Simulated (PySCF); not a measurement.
Exercise with solution: chemical shift, span and skew from a shielding tensor

B(AsH2)(OH)(OMe) (CH6AsBO2), SMILES COB(O)[AsH2]. Atoms are numbered in the order given.

```xyz
11

B     -0.2106     0.4026    -0.4703
As     0.3780    -0.4661     1.3030
H     -0.5472    -1.6591     1.1318
H     -0.6347     0.2951     2.1538
O     -0.5959     1.7060    -0.6003
H     -0.6588     2.1736     0.2400
O     -0.1082    -0.3697    -1.5765
C     -0.4121     0.1632    -2.8585
H     -0.2456    -0.6304    -3.5999
H     -1.4616     0.4955    -2.9122
H      0.2343     1.0237    -3.0955
```
Charge 0, spin multiplicity 1.

The structure is a stationary point at r2SCAN-D4/def2-SVP. The structure was generated by enumeration, and PubChem lists no compound with its InChIKey, so it may never have been made. Other conformers were not sampled.

GIAO shieldings from PBE/pcSseg-1 (PySCF), non-relativistic, no solvent. The symmetric part of the tensor of C8 has the principal values 96.9, 103.5, 177.4 ppm. The same nucleus in TMS has σ = 182.0 ppm at this level (PySCF, at its B3LYP-D3(BJ)/def2-TZVP geometry).

Q: Work out the isotropic shielding, the ¹³C shift against TMS, the span and the skew.

A: 
σ(iso) = (σ11 + σ22 + σ33)/3 = 125.9 ppm. δ = σ(ref) − σ(iso) = 182.0 − (125.9) = 56.1 ppm.
Span Ω = σ33 − σ11 = 80.5 ppm. Skew κ = 3(σ(iso) − σ22)/Ω = 0.84. Tumbling in solution averages the tensor to δ; in a static solid the shielding alone would spread this spin-1/2 line over Ω.
